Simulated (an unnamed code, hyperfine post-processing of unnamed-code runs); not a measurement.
# Reading the 7Li spectrum of LiFeF4

Calculated values: DFT, r2SCAN, plane-wave PAW, default files (PAW set soft_2), collinear spin, scalar-relativistic (unnamed code), contact and point-dipole shifts scaled to 298 K with Θ = 0 K (a pure Curie law); spin-only moments, above the ordering temperature.

```
Fe F Li
1.0
    -3.20148    3.20148    3.40810
     3.20148   -3.20148    3.40810
     3.20148    3.20148   -3.40810
Fe F Li
2 8 2
Direct
  0.00000 0.00000 0.00000
  0.75000 0.25000 0.50000
  0.05846 0.76663 0.70817
  0.23337 0.94154 0.29183
  0.64971 0.94154 0.70817
  0.05846 0.35029 0.29183
  0.69154 0.89971 0.20817
  0.51663 0.30846 0.20817
  0.10029 0.30846 0.79183
  0.69154 0.48337 0.79183
  0.25000 0.75000 0.50000
  0.50000 0.50000 0.00000
```

7Li MAS at 7.05 T (116.7 MHz), 30 kHz, 298 K; contact and dipolar shift alone, no orbital or quadrupolar part; lines under 1.5 % of the strongest are left out. Lines of the NMR spectrum (strongest = 100):

```
position (ppm)  intensity
         505.0        5.7
         762.1         41
        1019.3        100
        1276.4         49
        1533.6         20
        1790.7         45
        2047.8         17
        2305.0        7.3
        2562.1        1.7
```

**Question.** Which lines are isotropic ones rather than spinning sidebands, and which Li atoms give them?

Sidebands are spaced by 257 ppm (the spinning rate over the resonance of 116.7 MHz). An isotropic line need not be the tallest: it is the area-weighted centre of its own family of sidebands, and the one that stays put when the rate is changed. Isotropic shifts: 1276 ppm for atom 11 and the 1 atom equivalent to it (4 Fe through links of 148° (4)), reduced anisotropy 998 ppm.

Measured cost of this study's runs, whether or not they are used above (unnamed code, LiFeF4, 12 atoms), all on 4 threads of Arm Neoverse V2, shared host:

| run | level | charge | k-mesh | cutoff | runs | wall time |
| --- | --- | --- | --- | --- | --- | --- |
| SCF and fields at the nuclei | r2SCAN, spin-polarised | 0 | 5×5×5 | 500 eV | 2 | 21 to 22 s each |
| SCF and fields at the nuclei | PBE+U, spin-polarised | 0 | 5×5×5 | 420 eV | 1 | 6.8 s |
| SCF and fields at the nuclei | LDA+U, spin-polarised | 0 | 5×5×5 | 420 eV | 1 | 7.5 s |
| SCF and fields at the nuclei | PBE, spin-polarised | 0 | 5×5×5 | 420 eV | 1 | 6.2 s |
| SCF and fields at the nuclei | PBE-type hybrid, spin-polarised | 0 | 4×4×4 | 420 eV | 2 | 65 to 71 s each |
| SCF and fields at the nuclei (altered settings) | r2SCAN, spin-polarised | -4 | 5×5×5 | 500 eV | 1 | 20 s |

[Logs are printed without paths, hosts, clocks, repeated set-up lines and the standing remarks that a program may print on its own settings, such as how far it seeks lower states.]

[Hosts, paths, dates, database ids (printed as entryN), source tags and the programs' standing remarks are cut or masked in the printed files.]
